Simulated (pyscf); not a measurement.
A first-order saddle from PySCF, ωB97X-D3(BJ)/def2-SVP:

```
Si
N 1 1.6962
H 2 1.0130 1 123.86
H 2 1.0143 3 116.16 1 -177.85
N 1 1.7004 2 136.04 3 -63.66
H 5 1.0134 1 123.37 2 59.23
H 5 1.0148 6 115.88 1 166.12
H 1 1.4977 2 101.27 3 177.76
S 1 2.4071 8 90.56 5 -109.51
H 9 1.3486 1 94.30 8 90.98
H 9 1.3804 10 93.20 1 -88.92
I 11 2.4219 9 131.69 10 86.77
```

Surface: singlet, charge 0. Lowest wavenumbers (cm⁻¹): 135i, 111, 141, 170, 197.

**Question.** Which two sides does it connect, and which bonds change?

**Answer.** `[NH2][SiH]([NH2])[I]` + `[SH2]` ⇌ `[NH2][SiH]([NH2])[SH]` + `[IH]`, a four-centre exchange read from left to right: I–Si, H–S broken and S–Si, H–I formed. At ωB97M-D3(BJ)/def2-TZVP it lies +80.8 kJ/mol from the left side and +55.1 kJ/mol from the right (each side as separated species at their lowest minima found). On the product side the descent ends in a complex, 17.0 kJ/mol under the separated species and 58.0 kJ/mol under the saddle at ωB97X-D3(BJ)/def2-TZVP. One saddle was located; it need not be the lowest between these sides. Elements past Kr carry the def2 core potentials, without spin-orbit coupling.
